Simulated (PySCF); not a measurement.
PySCF input for C₃H₁₁ClSi₂, SMILES CC[Si@@](C)([SiH3])Cl, PBE/def2-TZVP. Geometry optimised at r2SCAN-D4/def2-SVP. The structure was generated by enumeration; whether it is a known compound was not checked. Other conformers were not sampled.

```python
import numpy as np
from pyscf import gto, scf, dft, lo
from pyscf.data import radii

mol = gto.M(
    atom='''
    C    -2.07434933   -1.14069090    1.52389697
    C    -0.56355962   -0.89259941    1.48117815
    Si   -0.00221463    0.24517212    0.08871581
    C    -0.85668193    1.91220770    0.16360326
    Si    2.33409982    0.44756207    0.01043918
    Cl   -0.55835464   -0.66541518   -1.72526855
    H    -2.63536308   -0.20805141    1.69719422
    H    -2.34535126   -1.84070519    2.33039405
    H    -2.43132477   -1.57014202    0.57438588
    H    -0.21087238   -0.44825240    2.43172460
    H    -0.01753227   -1.84735679    1.37524945
    H    -0.54113465    2.55777906   -0.67058994
    H    -0.61815288    2.42851420    1.10853228
    H    -1.95039619    1.79094305    0.10251866
    H     2.96485438   -0.90133702   -0.12501700
    H     2.74234535    1.29030525   -1.15536993
    H     2.85610930    1.08857819    1.26030324
    ''',
    basis='def2-TZVP',
    charge=0,
    spin=0,
    max_memory=1600,
    verbose=4,
)
mf = dft.RKS(mol, xc='pbe').density_fit(auxbasis='def2-universal-jkfit')
mf.grids.level = 3
mf.conv_tol = 1e-10
mf.max_cycle = 100
mf.kernel()
mf.analyze()

# [left out here: the lines that compute and print the populations, bond orders and multipoles]
```

Output:

```
PySCF version 2.14.0

[INPUT] verbose = 4
[INPUT] num. atoms = 17
[INPUT] num. electrons = 74
[INPUT] charge = 0
[INPUT] spin (= nelec alpha-beta = 2S) = 0
[INPUT] symmetry False subgroup None
[INPUT] Mole.unit = angstrom
[INPUT] Symbol           X                Y                Z      unit          X                Y                Z       unit  Magmom
[INPUT]  1 C     -2.074349330000  -1.140690900000   1.523896970000 AA   -3.919952120375  -2.155593393784   2.879747915355 Bohr   0.0
[INPUT]  2 C     -0.563559620000  -0.892599410000   1.481178150000 AA   -1.064973336664  -1.686768423848   2.799021045190 Bohr   0.0
[INPUT]  3 Si    -0.002214630000   0.245172120000   0.088715810000 AA   -0.004185044167   0.463308160179   0.167648583819 Bohr   0.0
[INPUT]  4 C     -0.856681930000   1.912207700000   0.163603260000 AA   -1.618894223564   3.613548846284   0.309165354486 Bohr   0.0
[INPUT]  5 Si     2.334099820000   0.447562070000   0.010439180000 AA    4.410809407197   0.845769736043   0.019727191165 Bohr   0.0
[INPUT]  6 Cl    -0.558354640000  -0.665415180000  -1.725268550000 AA   -1.055137349980  -1.257452449328  -3.260285050825 Bohr   0.0
[INPUT]  7 H     -2.635363080000  -0.208051410000   1.697194220000 AA   -4.980114459990  -0.393160184730   3.207232255995 Bohr   0.0
[INPUT]  8 H     -2.345351260000  -1.840705190000   2.330394050000 AA   -4.432071547304  -3.478428685165   4.403806516816 Bohr   0.0
[INPUT]  9 H     -2.431324770000  -1.570142020000   0.574385880000 AA   -4.594537935171  -2.967138394471   1.085432003017 Bohr   0.0
[INPUT] 10 H     -0.210872380000  -0.448252400000   2.431724600000 AA   -0.398491045435  -0.847074270679   4.595293504368 Bohr   0.0
[INPUT] 11 H     -0.017532270000  -1.847356790000   1.375249450000 AA   -0.033131188642  -3.490998387456   2.598844813459 Bohr   0.0
[INPUT] 12 H     -0.541134650000   2.557779060000  -0.670589940000 AA   -1.022596285012   4.833501910547  -1.267231328489 Bohr   0.0
[INPUT] 13 H     -0.618152880000   2.428514200000   1.108532280000 AA   -1.168139646311   4.589226727617   2.094822409440 Bohr   0.0
[INPUT] 14 H     -1.950396190000   1.790943050000   0.102518660000 AA   -3.685714633495   3.384391869193   0.193732190057 Bohr   0.0
[INPUT] 15 H      2.964854380000  -0.901337020000  -0.125017000000 AA    5.602762777417  -1.703280113732  -0.236247890915 Bohr   0.0
[INPUT] 16 H      2.742345350000   1.290305250000  -1.155369930000 AA    5.182281650475   2.438323539588  -2.183332740258 Bohr   0.0
[INPUT] 17 H      2.856109300000   1.088578190000   1.260303240000 AA    5.397264358823   2.057114644275   2.381627957502 Bohr   0.0

nuclear repulsion = 446.872336436706
number of shells = 116
number of NR pGTOs = 415
number of NR cGTOs = 270
basis = def2-TZVP
ecp = {}


[settings echo left out]
init E= -1159.50379368948
  HOMO = -0.293080762317732  LUMO = -0.0687900623678952  gap/eV = 6.10326
cycle= 1 E= -1159.48830276967  delta_E= 0.0155  |g|= 0.667  |ddm|= 2.92
  HOMO = -0.183706580233091  LUMO = -0.016141491575383  gap/eV = 4.55968
cycle= 2 E= -1159.30926832134  delta_E= 0.179  |g|= 1.04  |ddm|= 1.49
  HOMO = -0.233258118768763  LUMO = -0.0242032195088403  gap/eV = 5.68867
cycle= 3 E= -1159.59902704898  delta_E= -0.29  |g|= 0.105  |ddm|= 0.987
  HOMO = -0.24166057668618  LUMO = -0.0320771811140376  gap/eV = 5.70305
cycle= 4 E= -1159.60179932212  delta_E= -0.00277  |g|= 0.0515  |ddm|= 0.167
  HOMO = -0.2415064334533  LUMO = -0.031839099889971  gap/eV = 5.70534
cycle= 5 E= -1159.60243266038  delta_E= -0.000633  |g|= 0.0121  |ddm|= 0.0552
  HOMO = -0.24045134537635  LUMO = -0.0307547914150032  gap/eV = 5.70613
cycle= 6 E= -1159.60246936628  delta_E= -3.67e-05  |g|= 0.00498  |ddm|= 0.0155
  HOMO = -0.240782493756477  LUMO = -0.0310552895179759  gap/eV = 5.70697
cycle= 7 E= -1159.60247627205  delta_E= -6.91e-06  |g|= 0.000704  |ddm|= 0.0048
  HOMO = -0.240745400575509  LUMO = -0.0310286146101492  gap/eV = 5.70668
cycle= 8 E= -1159.60247640587  delta_E= -1.34e-07  |g|= 0.000256  |ddm|= 0.00098
  HOMO = -0.240749006780508  LUMO = -0.0310319989756906  gap/eV = 5.70669
cycle= 9 E= -1159.60247642319  delta_E= -1.73e-08  |g|= 6.77e-05  |ddm|= 0.000274
  HOMO = -0.240750335792355  LUMO = -0.0310328824960081  gap/eV = 5.70670
cycle= 10 E= -1159.60247642426  delta_E= -1.07e-09  |g|= 2.21e-05  |ddm|= 7.59e-05
  HOMO = -0.240751131909766  LUMO = -0.0310336823924335  gap/eV = 5.70670
cycle= 11 E= -1159.60247642438  delta_E= -1.24e-10  |g|= 5.78e-06  |ddm|= 2.24e-05
  HOMO = -0.24075082641365  LUMO = -0.031033345356704  gap/eV = 5.70670
cycle= 12 E= -1159.60247642439  delta_E= -1.07e-11  |g|= 2.1e-06  |ddm|= 6.48e-06
  HOMO = -0.240750821201169  LUMO = -0.0310333732847438  gap/eV = 5.70670
Extra cycle  E= -1159.60247642439  delta_E= 4.77e-12  |g|= 3.62e-06  |ddm|= 5.23e-06
converged SCF energy = -1159.60247642439
**** SCF Summaries ****
Total Energy =                       -1159.602476424389579
Nuclear Repulsion Energy =             446.872336436706235
[...]
pop of  3 C 3dxz          0.00064
pop of  3 C 3dx2-y2       0.00045
pop of  3 C 4dxy          0.00017
pop of  3 C 4dyz          0.00055
pop of  3 C 4dz^2         0.00011
pop of  3 C 4dxz          0.00006
pop of  3 C 4dx2-y2       0.00048
pop of  3 C 4f-3          0.00005
pop of  3 C 4f-2          0.00003
pop of  3 C 4f-1          0.00097
pop of  3 C 4f+0          0.00007
pop of  3 C 4f+1          0.00031
pop of  3 C 4f+2          0.00004
pop of  3 C 4f+3          0.00076
pop of  4 Si 1s           1.99998
pop of  4 Si 2s           1.99955
pop of  4 Si 3s           1.14519
pop of  4 Si 4s           0.00290
pop of  4 Si 5s           0.00025
pop of  4 Si 2px          1.99978
pop of  4 Si 2py          1.99978
pop of  4 Si 2pz          1.99978
pop of  4 Si 3px          0.92710
pop of  4 Si 3py          0.87100
pop of  4 Si 3pz          0.86811
pop of  4 Si 4px          0.00654
pop of  4 Si 4py          0.00715
pop of  4 Si 4pz          0.00750
pop of  4 Si 5px          0.00018
pop of  4 Si 5py          0.00041
pop of  4 Si 5pz          0.00044
pop of  4 Si 6px          0.00004
pop of  4 Si 6py          0.00007
pop of  4 Si 6pz          0.00007
pop of  4 Si 3dxy         0.00178
pop of  4 Si 3dyz         0.00578
pop of  4 Si 3dz^2        0.00608
pop of  4 Si 3dxz         0.00146
pop of  4 Si 3dx2-y2      0.00726
pop of  4 Si 4dxy         0.00176
pop of  4 Si 4dyz         0.00122
pop of  4 Si 4dz^2        0.00091
pop of  4 Si 4dxz         0.00147
pop of  4 Si 4dx2-y2      0.00059
pop of  4 Si 4f-3         0.00015
pop of  4 Si 4f-2         0.00016
pop of  4 Si 4f-1         0.00082
pop of  4 Si 4f+0         0.00009
pop of  4 Si 4f+1         0.00056
pop of  4 Si 4f+2         0.00016
pop of  4 Si 4f+3         0.00096
pop of  5 Cl 1s           1.99999
pop of  5 Cl 2s           1.99963
pop of  5 Cl 3s           1.87269
pop of  5 Cl 4s           0.00133
pop of  5 Cl 5s           0.00021
pop of  5 Cl 2px          1.99989
pop of  5 Cl 2py          1.99989
pop of  5 Cl 2pz          1.99988
pop of  5 Cl 3px          1.90334
pop of  5 Cl 3py          1.86259
pop of  5 Cl 3pz          1.65513
pop of  5 Cl 4px          0.00253
pop of  5 Cl 4py          0.00177
pop of  5 Cl 4pz          0.00157
pop of  5 Cl 5px          0.00015
pop of  5 Cl 5py          0.00017
pop of  5 Cl 5pz          0.00027
pop of  5 Cl 6px          0.00021
pop of  5 Cl 6py          0.00014
pop of  5 Cl 6pz          0.00007
pop of  5 Cl 3dxy         0.00113
pop of  5 Cl 3dyz         0.00522
pop of  5 Cl 3dz^2        0.00546
pop of  5 Cl 3dxz         0.00342
pop of  5 Cl 3dx2-y2      0.00097
pop of  5 Cl 4dxy         0.00012
pop of  5 Cl 4dyz         0.00029
pop of  5 Cl 4dz^2        0.00030
pop of  5 Cl 4dxz         0.00032
pop of  5 Cl 4dx2-y2      0.00008
pop of  5 Cl 4f-3         0.00002
pop of  5 Cl 4f-2         0.00020
pop of  5 Cl 4f-1         0.00043
pop of  5 Cl 4f+0         0.00025
pop of  5 Cl 4f+1         0.00023
pop of  5 Cl 4f+2         0.00014
pop of  5 Cl 4f+3         0.00002
pop of  6 H 1s            0.88276
pop of  6 H 2s            0.00330
pop of  6 H 3s            0.00229
pop of  6 H 2px           0.00025
pop of  6 H 2py           0.00038
pop of  6 H 2pz           0.00009
pop of  7 H 1s            0.87460
pop of  7 H 2s            0.00363
pop of  7 H 3s            0.00237
pop of  7 H 2px           0.00015
pop of  7 H 2py           0.00025
pop of  7 H 2pz           0.00030
pop of  8 H 1s            0.87267
pop of  8 H 2s            0.00393
pop of  8 H 3s            0.00249
pop of  8 H 2px           0.00014
pop of  8 H 2py           0.00015
pop of  8 H 2pz           0.00044
pop of  9 H 1s            0.87076
pop of  9 H 2s            0.00338
pop of  9 H 3s            0.00230
pop of  9 H 2px           0.00013
pop of  9 H 2py           0.00018
pop of  9 H 2pz           0.00050
pop of  10 H 1s           0.86606
pop of  10 H 2s           0.00395
pop of  10 H 3s           0.00244
pop of  10 H 2px          0.00017
pop of  10 H 2py          0.00046
pop of  10 H 2pz          0.00011
pop of  11 H 1s           0.85304
pop of  11 H 2s           0.00398
pop of  11 H 3s           0.00248
pop of  11 H 2px          0.00008
pop of  11 H 2py          0.00026
pop of  11 H 2pz          0.00031
pop of  12 H 1s           0.85864
pop of  12 H 2s           0.00335
pop of  12 H 3s           0.00234
pop of  12 H 2px          0.00008
pop of  12 H 2py          0.00025
pop of  12 H 2pz          0.00039
pop of  13 H 1s           0.85621
pop of  13 H 2s           0.00387
pop of  13 H 3s           0.00246
pop of  13 H 2px          0.00052
pop of  13 H 2py          0.00013
pop of  13 H 2pz          0.00004
pop of  14 H 1s           1.04894
pop of  14 H 2s           0.00324
pop of  14 H 3s           0.00042
pop of  14 H 2px          0.00053
pop of  14 H 2py          0.00235
pop of  14 H 2pz          0.00004
pop of  15 H 1s           1.04855
pop of  15 H 2s           0.00324
pop of  15 H 3s           0.00042
pop of  15 H 2px          0.00024
pop of  15 H 2py          0.00089
pop of  15 H 2pz          0.00178
pop of  16 H 1s           1.05767
pop of  16 H 2s           0.00284
pop of  16 H 3s           0.00056
pop of  16 H 2px          0.00039
pop of  16 H 2py          0.00054
pop of  16 H 2pz          0.00202
 [note: PySCF takes these on meta-Lowdin orbitals]
 ** Mulliken atomic charges  **
charge of    0C =     -0.33790
charge of    1C =     -0.43345
charge of    2Si =      0.71944
charge of    3C =     -0.59726
charge of    4Si =      0.13299
charge of    5Cl =     -0.32007
charge of    6H =      0.11095
charge of    7H =      0.11869
charge of    8H =      0.12018
charge of    9H =      0.12275
charge of   10H =      0.12680
charge of   11H =      0.13983
charge of   12H =      0.13496
charge of   13H =      0.13678
charge of   14H =     -0.05553
charge of   15H =     -0.05512
charge of   16H =     -0.06401
Dipole moment(X, Y, Z, Debye): -0.50521,  0.73051,  1.87206
Mulliken charges [-0.3746 -0.257   0.3584 -0.4587 -0.0068 -0.2539  0.1183  0.1251  0.1338
  0.1134  0.1239  0.1455  0.1339  0.1418 -0.011  -0.0106 -0.0213] spin [0. 0. 0. 0. 0. 0. 0. 0. 0. 0. 0. 0. 0. 0. 0. 0. 0.]
lowdin charges [-0.3357 -0.4054 -0.1323 -0.4474  0.1181  0.2003  0.122   0.1218  0.1254
  0.1484  0.15    0.1372  0.1361  0.1355 -0.0229 -0.0229 -0.0282] spin [0. 0. 0. 0. 0. 0. 0. 0. 0. 0. 0. 0. 0. 0. 0. 0. 0.]
meta_lowdin charges [-0.3379 -0.4335  0.7194 -0.5973  0.133  -0.3201  0.1109  0.1187  0.1202
  0.1227  0.1268  0.1398  0.135   0.1368 -0.0555 -0.0551 -0.064 ] spin [0. 0. 0. 0. 0. 0. 0. 0. 0. 0. 0. 0. 0. 0. 0. 0. 0.]
IAO charges [-0.422  -0.5394  0.8224 -0.7284  0.2184 -0.3349  0.1389  0.1477  0.1489
  0.1509  0.1559  0.1689  0.1628  0.1647 -0.0818 -0.0812 -0.092 ] spin [0. 0. 0. 0. 0. 0. 0. 0. 0. 0. 0. 0. 0. 0. 0. 0. 0.]
bond order C1-C2: Mayer 0.998, Wiberg (Lowdin) 1.317
bond order C1-Si3: Mayer 0.036, Wiberg (Lowdin) 0.164
bond order C2-Si3: Mayer 0.971, Wiberg (Lowdin) 1.117
bond order Si3-C4: Mayer 0.970, Wiberg (Lowdin) 1.208
bond order Si3-Si5: Mayer 0.949, Wiberg (Lowdin) 1.070
bond order Si3-Cl6: Mayer 1.121, Wiberg (Lowdin) 1.688
bond order C1-H7: Mayer 0.968, Wiberg (Lowdin) 0.905
bond order C1-H8: Mayer 0.959, Wiberg (Lowdin) 0.903
bond order C1-H9: Mayer 0.962, Wiberg (Lowdin) 0.902
bond order C2-H10: Mayer 0.924, Wiberg (Lowdin) 0.835
bond order C2-H11: Mayer 0.933, Wiberg (Lowdin) 0.837
bond order C4-H12: Mayer 0.946, Wiberg (Lowdin) 0.896
bond order C4-H13: Mayer 0.935, Wiberg (Lowdin) 0.893
bond order C4-H14: Mayer 0.941, Wiberg (Lowdin) 0.891
bond order Si5-H15: Mayer 0.940, Wiberg (Lowdin) 0.956
bond order Si5-H16: Mayer 0.941, Wiberg (Lowdin) 0.956
bond order Si5-H17: Mayer 0.929, Wiberg (Lowdin) 0.955
dipole / D [-0.5052  0.7305  1.8721] traceless quadrupole (Buckingham) / D A [[-1.5837 -1.0344 -1.7302]
 [-1.0344  2.5276 -1.7152]
 [-1.7302 -1.7152 -0.9439]]
ESP charges [-0.3493  0.0115  0.4412 -0.6706 -0.1127 -0.2125  0.1003  0.0938  0.0905
  0.0346  0.0267  0.1865  0.1834  0.1769 -0.0092  0.0141 -0.0055]
```

The run converged.
